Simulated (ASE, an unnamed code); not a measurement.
**Electronic structure of random rock-salt alloy of NbC and TiC (64 atoms)**

What does DFT give for random rock-salt alloy of NbC and TiC (64 atoms) as built?

Program: the unnamed code. Level of theory: Kohn-Sham DFT, r2SCAN, PAW (set soft_2), plane waves. Results are calculated unless marked as measured.

## 1. Set-up

The cell holds 64 atoms: 20 Ti, 32 C and 12 Nb. Cell: a = 8.762 Å, b = 8.762 Å, c = 8.762 Å, α = 90.0°, β = 90.0°, γ = 90.0°. It derives from NbC (rock-salt) and TiC, repeated 2×2×2. Rock-salt NbC, 2 x 2 x 2 conventional cells, 20 of 32 Nb sites given to Ti at random (x = 0.625), lattice by Vegard's rule (a = 4.381 Å); not relaxed, displaced by a Gaussian of 0.02 Å.

Limits known from the start: The host structure and its lattice constant were typed by rule, without a check against the phase diagram.

## 2. Plane-wave single point

The electrons are solved once, with the atoms held.

input.yaml reads:

```yaml
crystal:
  lattice:
    - [8.7624, 0.0, 0.0]
    - [0.0, 8.7624, 0.0]
    - [0.0, 0.0, 8.7624]
  atoms:
    - { symbol: Ti, position: [0.00201, 0.99924, 0.00136] }
    - { symbol: C, position: [0.25232, 0.00286, 0.99899] }
    - { symbol: Nb, position: [0.99947, 0.25153, 0.25091] }
    - { symbol: C, position: [0.25249, 0.25116, 0.25304] }
    - { symbol: Ti, position: [0.24843, 0.00364, 0.24896] }
    - { symbol: C, position: [0.00269, 0.00278, 0.24674] }
    - { symbol: Ti, position: [0.24729, 0.25413, 0.99802] }
    - { symbol: C, position: [0.00019, 0.2535, 0.99862] }
    - { symbol: Ti, position: [0.99905, 0.99993, 0.49985] }
    - { symbol: C, position: [0.25245, 0.0022, 0.4977] }
    - { symbol: Ti, position: [0.99943, 0.25383, 0.75143] }
    - { symbol: C, position: [0.25124, 0.25205, 0.75191] }
    - { symbol: Ti, position: [0.2519, 0.99707, 0.75044] }
    - { symbol: C, position: [0.99955, 0.00447, 0.74919] }
    - { symbol: Nb, position: [0.25132, 0.25077, 0.49705] }
    - { symbol: C, position: [0.99952, 0.24398, 0.49992] }
    - { symbol: Nb, position: [0.00311, 0.50025, 0.99631] }
    - { symbol: C, position: [0.25134, 0.499, 0.99663] }
    - { symbol: Nb, position: [0.99519, 0.75293, 0.24904] }
    - { symbol: C, position: [0.24917, 0.74921, 0.25144] }
    - { symbol: Ti, position: [0.2523, 0.50183, 0.24899] }
    - { symbol: C, position: [0.00189, 0.5039, 0.2517] }
    - { symbol: Nb, position: [0.25089, 0.75173, 0.9992] }
    - { symbol: C, position: [0.00202, 0.74946, 0.99928] }
    - { symbol: Nb, position: [0.0042, 0.4987, 0.50005] }
    - { symbol: C, position: [0.24567, 0.49908, 0.49898] }
    - { symbol: Ti, position: [0.00397, 0.75319, 0.74728] }
    - { symbol: C, position: [0.24861, 0.75022, 0.74829] }
    - { symbol: Ti, position: [0.2483, 0.50049, 0.74829] }
    - { symbol: C, position: [0.00466, 0.50145, 0.74439] }
    - { symbol: Nb, position: [0.25009, 0.75053, 0.50083] }
    - { symbol: C, position: [0.99631, 0.75157, 0.50041] }
    - { symbol: Ti, position: [0.50321, 0.99717, 0.9997] }
    - { symbol: C, position: [0.75081, 0.99702, 0.99741] }
    - { symbol: Ti, position: [0.50092, 0.24535, 0.24959] }
    - { symbol: C, position: [0.74708, 0.24812, 0.25008] }
    - { symbol: Nb, position: [0.74712, 0.00107, 0.24906] }
    - { symbol: C, position: [0.4975, 0.00296, 0.2478] }
    - { symbol: Nb, position: [0.75159, 0.24956, 0.99908] }
    - { symbol: C, position: [0.49922, 0.2451, 0.00161] }
    - { symbol: Ti, position: [0.49969, 0.00137, 0.4972] }
    - { symbol: C, position: [0.74891, 0.00272, 0.50029] }
    - { symbol: Nb, position: [0.49855, 0.25025, 0.74978] }
    - { symbol: C, position: [0.74449, 0.25147, 0.75067] }
    - { symbol: Nb, position: [0.75161, 0.0007, 0.74795] }
    - { symbol: C, position: [0.50092, 0.99727, 0.75155] }
    - { symbol: Ti, position: [0.74942, 0.24698, 0.50074] }
    - { symbol: C, position: [0.49981, 0.25288, 0.49831] }
    - { symbol: Ti, position: [0.50259, 0.50027, 0.00279] }
    - { symbol: C, position: [0.74796, 0.50169, 0.00037] }
    - { symbol: Ti, position: [0.50015, 0.74807, 0.25021] }
    - { symbol: C, position: [0.7504, 0.75165, 0.25298] }
    - { symbol: Ti, position: [0.75196, 0.49918, 0.25097] }
    - { symbol: C, position: [0.50396, 0.49543, 0.248] }
    - { symbol: Ti, position: [0.75156, 0.749, 0.00253] }
    - { symbol: C, position: [0.49744, 0.74637, 0.00222] }
    - { symbol: Nb, position: [0.49881, 0.50006, 0.49943] }
    - { symbol: C, position: [0.74934, 0.50038, 0.50424] }
    - { symbol: Ti, position: [0.49667, 0.74876, 0.75088] }
    - { symbol: C, position: [0.75348, 0.74982, 0.75157] }
    - { symbol: Ti, position: [0.75099, 0.49883, 0.75094] }
    - { symbol: C, position: [0.50069, 0.50038, 0.74899] }
    - { symbol: Ti, position: [0.74997, 0.75801, 0.49974] }
    - { symbol: C, position: [0.50022, 0.74923, 0.50382] }
kpoints:
  mp_grid: { grid: [2, 2, 2] }
hamiltonian:
  xc: r2scan
scf:
  occupations: { method: gaussian, width: 0.025 }
output:
  forces: true
  stress: true
  populations: true
  dos:
    method: { smearing: { sigma: 0.08 } }
    de: 0.1
    projected: { site_lists: { C: [C], Nb: [Nb], Ti: [Ti] } }
  eigenvalues: true
  write_density: true
  write_potential: true
  volumetric_format: npy
```

Started as:

```bash
$ dft run input.yaml --threads 8 --pin off --max-ram 15872MiB --backend cpu --events-out ev --progress --plain --runs-dir out
```

The log of the run:

```text
Engine: dft, aarch64-unknown-linux-gnu
Pseudopotentials: kind: paw
Pseudopotential: Ti, paw, valence charge 12, recommended cutoff 500 eV (meta_gga), Ti.paw
Pseudopotential: C, paw, valence charge 4, recommended cutoff 500 eV (meta_gga), C.paw
Pseudopotential: Nb, paw, valence charge 13, recommended cutoff 500 eV (meta_gga), Nb.paw
[... 6 lines on functional and potentials left out ...]
Crystal: 64 atoms, lattice volume = 672.774 Å³
Basis set: ecut = 500 eV, 17071 PW (Γ), exchange–correlation on 256×256×256 points (64 copies of the dense FFT grid, shifted against one another)
Bands: 326, of which v1, the nominal top of the filled ones, is band 262 counted from 1 (261 counted from 0)
Symmetry: 1 space group operations
Space group: P1 (ITA 1), of the structure as read, at distance tolerance 8.8e-5 Å
k-points: 8
[... 10 lines on functional and potentials left out ...]
Initial density: superposition of atomic densities (neutral atoms: chi_scale 0, normalization atom), corrected by the library's trained network
Initial wavefunctions: pseudopotential atomic-orbital guess
Functional: x = r2scan, c = r2scan; τ floored in thin density (d = 2e-4 eV/Å³)
SCF iter   1: F=—  HF=-112957.703606 eV  |F-HF|=—  |Δ(HF+E_count)|=         —  Δρ=1.67e-2  dr2=2.17e0  dr2_τ=4.69e0  ethr=1.77e-3  ⟨swp⟩=5.0  Hψ=9630  notcnv=0  defer=198
preconditioner: auto → Kerker (q_TF=auto, 2.617 Å⁻¹)  [metal: Δε(μ)=0.010 eV  Ē_g=7.629 eV  σ=0.025 eV  W_gap=0.23  n_scr=202 (ndim 8)  ℏωp=23.4 eV  f_vac=0.000  D(μ)=45.97/eV (n_scr^D=484)]
SCF iter   2: F=—  HF=-112958.852277 eV  |F-HF|=—  |Δ(HF+E_count)|=    1.15e0  Δρ=5.88e-3  dr2=1.30e-1  dr2_τ=4.64e-2  ethr=4.14e-4  ⟨swp⟩=2.0  Hψ=4154  notcnv=0  defer=429
SCF iter   3: F=—  HF=-112958.897195 eV  |F-HF|=—  |Δ(HF+E_count)|=   4.49e-2  Δρ=3.48e-3  dr2=3.81e-2  dr2_τ=3.49e-3  ethr=2.48e-5  ⟨swp⟩=2.2  Hψ=3348  notcnv=0  defer=429
SCF iter   4: F=—  HF=-112958.921257 eV  |F-HF|=—  |Δ(HF+E_count)|=   2.41e-2  Δρ=1.16e-3  dr2=1.11e-2  dr2_τ=1.07e-3  ethr=7.26e-6  ⟨swp⟩=2.0  Hψ=3334  notcnv=0  defer=429
SCF iter   5: F=—  HF=-112958.923299 eV  |F-HF|=—  |Δ(HF+E_count)|=   2.04e-3  Δρ=5.35e-4  dr2=2.85e-3  dr2_τ=2.32e-4  ethr=2.13e-6  ⟨swp⟩=2.0  Hψ=3164  notcnv=0  defer=429
SCF iter   6: F=—  HF=-112958.923597 eV  |F-HF|=—  |Δ(HF+E_count)|=   2.99e-4  Δρ=1.69e-4  dr2=1.70e-4  dr2_τ=1.36e-5  ethr=5.44e-7  ⟨swp⟩=2.0  Hψ=3043  notcnv=0  defer=429
SCF iter   7: F=—  HF=-112958.923806 eV  |F-HF|=—  |Δ(HF+E_count)|=   2.09e-4  Δρ=1.02e-4  dr2=1.03e-4  dr2_τ=6.13e-6  ethr=3.25e-8  ⟨swp⟩=2.0  Hψ=3486  notcnv=0  defer=429
SCF iter   8: F=—  HF=-112958.923822 eV  |F-HF|=—  |Δ(HF+E_count)|=   1.55e-5  Δρ=3.25e-5  dr2=8.87e-6  dr2_τ=7.59e-7  ethr=1.97e-8  ⟨swp⟩=2.0  Hψ=3009  notcnv=0  defer=429
SCF iter   9: F=—  HF=-112958.925066 eV  |F-HF|=—  |Δ(HF+E_count)|=   1.24e-3  Δρ=1.22e-5  dr2=1.08e-6  dr2_τ=7.72e-8  ethr=1.69e-9  ⟨swp⟩=2.0  Hψ=3684  notcnv=0  defer=429
SCF iter  10: F=—  HF=-112958.925067 eV  |F-HF|=—  |Δ(HF+E_count)|=   8.26e-7  Δρ=7.46e-6  dr2=5.50e-7  dr2_τ=3.25e-8  ethr=2.06e-10  ⟨swp⟩=2.6  Hψ=4723  notcnv=0  defer=429
SCF iter  11: F=-112958.925067 eV  HF=-112958.925067 eV  |F-HF|=2.23e-8  |Δ(HF+E_count)|=   7.56e-8  Δρ=2.78e-6  dr2=6.90e-8  dr2_τ=4.35e-9  ethr=1.91e-11  ⟨swp⟩=12.8  Hψ=18116  notcnv=0
SCF 1 converged in 11 iterations: F = -112958.925067 eV  dr2 = 6.90e-8
  greatest PAW one-centre occupation: 1.001 electrons in one spin orbital (limit 2), on the Ti atom at site 28 (counted from 0), in its partial waves of l = 1
SCF converged after 11 iterations
Free energy (F): -112958.925067 eV
Harris-Foulkes:  -112958.925067 eV  (|F-HF|=2.23e-8)
Internal energy: -112958.910101 eV  (E = F + TS)
E sigma→0 (E₀):  -112958.917584 eV
Entropy (-TS):   -0.014965 eV (-0.234 meV/atom)
Fermi energy:    16.926696 eV
--- Per-component energies (eV) ---
  E_band       = -3034.633504
  E_kinetic    = 13082.761527
  E_local      = -23858.207934  (includes V_loc(G=0)·N_el)
  E_nonlocal   = 2336.220441
  E_hartree    = 8826.940911
  E_xc         = -5476.701271
  E_vxc        = -7669.135756  (∫ρ·V_xc dr)
  E_paw        = -61398.493796  (= ΣΔE_a)
  E_vpaw       = -5046.158715  (= ΣTr[D̂ρ^β])
  E_aug_tail   = 0.002100  (compensation charges beyond the density's cutoff)
  E_vtau       = 466.017308  (kinetic-family band-sum trace: ∫τ·v_τ [+ j·A + Jᵃ·Aᵃ] dr)
  E_ewald      = -46463.261009
  E_core_change = -8.171071  (= ΣΔE_core)
  E_smearing   = -0.014965  (= −TS)
  E_closure    = -0.000000  (closes the sum)
  Σ components = -112958.925067   (vs F -112958.925067, Δ=0.00e0)
--- Forces (eV/Å), atoms counted from 1 ---
  atom   1  Ti     0.02691781     0.22107291    -0.60933186
  atom   2  C     -0.32400854     0.09266567     0.11353199
  atom   3  Nb    -0.00134366    -0.27949643    -0.10290803
  atom   4  C      0.01125321     0.14754967    -0.84204427
  atom   5  Ti     0.48087661    -0.42835122    -0.10900025
  atom   6  C      0.07378791    -0.16017913     0.28263753
  atom   7  Ti     0.32021802    -0.53545988     0.06323895
  atom   8  C      0.36920482    -0.82905091    -0.24499135
  atom   9  Ti     0.40524872     0.24601802     0.20904283
  atom  10  C     -0.35745371    -0.20246371     0.10097508
  atom  11  Ti     0.37930971    -0.60994497    -0.42248628
  atom  12  C     -0.49436373    -0.12391589     0.05897894
  atom  13  Ti    -0.25239087     0.67227161     0.03493143
  atom  14  C      0.59742168    -0.44631188     0.02955805
[...]
atom  63  Ti    -0.26809290    -0.93959966     0.33578733
  atom  64  C      0.42368191     0.60904360    -0.40424464
  max |Σ_I F_I| component: 9.86e-5 eV/Å
--- Stress (GPa, compression-positive) ---
        2.777314      -0.075088       0.112798
       -0.075088       3.056092      -0.030048
        0.112798      -0.030048       2.267411
  P = ⅓ Tr σ = 2.7003 GPa (27.003 kbar)
--- Band table (eV; the first three rows and the last of 8) ---
  k-point 0: bands = ["-42.9936", "-42.9567", "-42.9244", "-42.9127", [... 310 levels ...], "19.4015", "19.4152", "19.4291", "19.4352", "19.4669", "19.4717", "19.4815", "19.4933", "19.5220", "19.7170", "19.7320", "19.7673"]
[...]
--- Löwdin populations: 64 sites ---
  site symbol       q [e]
     0     Ti     11.0789
     1      C      4.8291
     2     Nb     12.3012
[...]
63      C      4.7948
  spilling = 0.003025 (of n_electrons = 524.000000)
```

Run time: 72 s. Hardware: 8 threads of Arm Neoverse V2, shared host; peak memory 11 GiB; 9.4 min of CPU time.

Numbers from this run:

```yaml
free_energy: -112958.9251 eV
free_energy_per_atom: -1764.9832 eV/atom
scf_cycles: 11
pressure: 2.7 GPa
r_m_s_force_component: 0.386 eV/Å
longest_force: 1.2 eV/Å
fermi_energy: 16.93 eV
levels_partly_filled_by_over_2_per_cent: 14
spilling_of_the_projection: 0.003025
```

Length of the force by element:

| element | coordination | atoms | mean length of the force (eV/Å) | spread | least | most |
| --- | --- | --- | --- | --- | --- | --- |
| C | all | 32 | 0.631 | 0.281 | 0.105 | 1.20 |
| Nb | all | 12 | 0.582 | 0.285 | 0.176 | 1.10 |
| Ti | all | 20 | 0.618 | 0.184 | 0.287 | 1.03 |

Löwdin charges by element (they lack the spilled electrons, 0.025 e an atom on average):

| element | coordination | atoms | mean charge (e) | spread | least | most |
| --- | --- | --- | --- | --- | --- | --- |
| C | all | 32 | -0.785 | 0.0288 | -0.834 | -0.716 |
| Nb | all | 12 | 0.702 | 0.0118 | 0.675 | 0.722 |
| Ti | all | 20 | 0.914 | 0.006 | 0.903 | 0.926 |

Charge against the make-up of the first shell:

| Nb neighbours of C | atoms | mean charge (e) |
| --- | --- | --- |
| 1 | 6 | -0.829 |
| 2 | 14 | -0.793 |
| 3 | 10 | -0.76 |
| 4 | 2 | -0.723 |

States in the cell by windows of 1 eV, zero at the Fermi level; the larger projections on atomic orbitals stand beside the total:

| from (eV) | to (eV) | total | C p | Ti d | Nb d | C s |
| --- | --- | --- | --- | --- | --- | --- |
| -18 | -15 | 0.0 | 0.0 | 0.0 | 0.0 | 0.0 |
| -15 | -14 | 0.2 | 0.0 | 0.0 | 0.0 | 0.1 |
| -14 | -13 | 4.6 | 0.1 | 0.0 | 0.0 | 1.8 |
| -13 | -12 | 18.2 | 0.3 | 1.1 | 2.9 | 9.7 |
| -12 | -11 | 35.0 | 0.5 | 3.9 | 4.0 | 22.7 |
| -11 | -10 | 6.0 | 0.1 | 0.6 | 0.2 | 4.8 |
| -10 | -8 | 0.0 | 0.0 | 0.0 | 0.0 | 0.0 |
| -8 | -7 | 1.0 | 0.4 | 0.1 | 0.2 | 0.0 |
| -7 | -6 | 15.3 | 7.2 | 2.0 | 3.7 | 0.4 |
| -6 | -5 | 32.8 | 17.6 | 4.1 | 7.0 | 0.7 |
| -5 | -4 | 56.2 | 30.2 | 10.0 | 12.8 | 0.9 |
| -4 | -3 | 54.8 | 26.7 | 17.3 | 8.9 | 0.6 |
| -3 | -2 | 23.9 | 11.7 | 9.1 | 2.4 | 0.2 |
| -2 | -1 | 11.5 | 6.9 | 2.7 | 1.5 | 0.0 |
| -1 | 0 | 10.1 | 2.6 | 4.1 | 3.2 | 0.0 |
| 0 | 1 | 31.6 | 6.6 | 16.3 | 7.4 | 0.5 |
| 1 | 2 | 48.2 | 6.1 | 31.5 | 9.3 | 0.5 |

The curve was stored every 0.10 eV, coarse against its broadening of 0.08 eV, so these counts are rough.

The stored curve holds about 270 of the 524 electrons; the rest, give or take the few that broadening carries across the Fermi level, lie in deeper levels below its range.

The levels nearest the highest filled one (over half full), pooled over k-points and spins:

| level less the highest filled one (eV) | occupation |
| --- | --- |
| -0.0381 | 1.99 |
| -0.0253 | 1.91 |
| -0.0138 | 1.70 |
| -0.0021 | 1.30 |
| -0.0015 | 1.27 |
| 0 | 1.21 |
| 0.0139 | 0.604 |
| 0.0143 | 0.588 |
| 0.0161 | 0.52 |
| 0.0238 | 0.28 |
| 0.0267 | 0.214 |
| 0.0312 | 0.133 |

Valence density in the ac plane at fractional y = 0.001, with atoms of Ti and C and Nb within 0.2 Å of it. It is the smooth field of the valence electrons, not physical close to the nuclei.

Ten even steps from '_' (0.20 × 1e0 e/Å³) to '@' (9.67 × 1e0 e/Å³), each cell a mean:
```
%%==..____......______==%%##::____........____::**
::..__________________..::::____________________..
__________________________________________________
____________..______________________....__________
..________--++==..______....______::--==::______..
....____..##@@%%::____........____--======..____..
....____..++%%**..____......______--====--______..
__________..::..__________________..::::..________
__________________________________________________
..______________________..________________________
++--________....______::++==..______....______..==
@@**..____......____..++@@%%--____........____--%%
%%==..____......______==%%##::____........____::##
::..__________________..--::____________________::
__________________________________________________
____________..______________________....__________
..________--++--________....______::====::______..
....____::##@@##::____......____..======--______..
....____..**%%**..____......______--====--______..
__________..::..__________________..::::..________
__________________________________________________
..______________________..________________________
**--________....______::++==..______....______..==
@@**..____......____..++@@%%--____........____::%%
```
Columns run along a (8.8 Å), rows up along c (8.8 Å). Atoms in or near the plane, at fractional coordinates: Ti at (0.00, 0.00), C at (0.25, 0.00), Ti at (0.25, 0.25), C at (0.00, 0.25), Ti at (0.00, 0.50), C at (0.25, 0.50), Ti at (0.25, 0.75), C at (0.00, 0.75), Ti at (0.50, 0.00), C at (0.75, 0.00), Nb at (0.75, 0.25), C at (0.50, 0.25), Ti at (0.50, 0.50), C at (0.75, 0.50) and more.

(Continued in part 2 of 2.)

[Logs are printed without paths, hosts, clocks, repeated set-up lines and the standing remarks that a program may print on its own settings, such as how far it seeks lower states.]

[Hosts, paths, dates, database ids (printed as entryN), source tags and the programs' standing remarks are cut or masked in the printed files.]
